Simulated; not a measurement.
Mean bond length (Å) of eight boron compounds: PBE-D3(BJ) beside B3LYP-D3(BJ), computed with an electronic-structure code for isolated molecules in the bases named; differences from unrounded values. The eight are the first of their class met in an unordered collection, after screening for sound electronic states; none was chosen by its value. Each level has its own optimised geometry.

```json
[
 {"molecule": "C3H5BO, SMILES OB1C=CC1", "basis": "def2-SVP", "B3LYP-D3(BJ)": "1.278"},
 {"molecule": "C2H6BNO, SMILES NB1CCO1", "basis": "def2-SVP", "B3LYP-D3(BJ)": "1.255"},
 {"molecule": "C4H10BN, SMILES C[C@H]1CCB1N", "basis": "def2-SVP", "B3LYP-D3(BJ)": "1.255"},
 {"molecule": "C₂H₂BFO₂, SMILES O=C1COB1F", "basis": "def2-SVP", "B3LYP-D3(BJ)": "1.340"},
 {"molecule": "dimethylboranyl formate (C₃H₇BO₂), SMILES CB(C)OC=O", "basis": "def2-SVP", "B3LYP-D3(BJ)": "1.235"},
 {"molecule": "C₂H₃BF₂O, SMILES C=C(F)B(O)F", "basis": "def2-SVP", "B3LYP-D3(BJ)": "1.262"},
 {"molecule": "C2H5BFNO, SMILES NB1OC[C@@H]1F", "basis": "def2-SVP", "B3LYP-D3(BJ)": "1.282"},
 {"molecule": "B(F)(Me)2(NH3) (C2H9BFN), SMILES CB(C)F.N (of its parts, which are bonded in the computed structure), neutral, multiplicity 1", "basis": "def2-SVP", "B3LYP-D3(BJ)": "1.233"}
]
```

Question: Estimate the PBE-D3(BJ) values and say how PBE-D3(BJ) differs from B3LYP-D3(BJ) over the set. (An estimate is asked for; the answer gives what the named calculation found.)

Answer: 
| molecule | PBE-D3(BJ) | difference |
|---|---|---|
| C3H5BO, SMILES OB1C=CC1 | 1.285 | 0.007 |
| C2H6BNO, SMILES NB1CCO1 | 1.262 | 0.007 |
| C4H10BN, SMILES C[C@H]1CCB1N | 1.261 | 0.006 |
| C₂H₂BFO₂, SMILES O=C1COB1F | 1.348 | 0.008 |
| dimethylboranyl formate (C₃H₇BO₂), SMILES CB(C)OC=O | 1.242 | 0.007 |
| C₂H₃BF₂O, SMILES C=C(F)B(O)F | 1.270 | 0.008 |
| C2H5BFNO, SMILES NB1OC[C@@H]1F | 1.289 | 0.007 |
| B(F)(Me)2(NH3) (C2H9BFN), SMILES CB(C)F.N (of its parts, which are bonded in the computed structure), neutral, multiplicity 1 | 1.239 | 0.006 |
PBE-D3(BJ) lies below B3LYP-D3(BJ) in 0 and above it in 8 of the eight; the mean signed difference is 0.007 and the largest 0.008 Å.
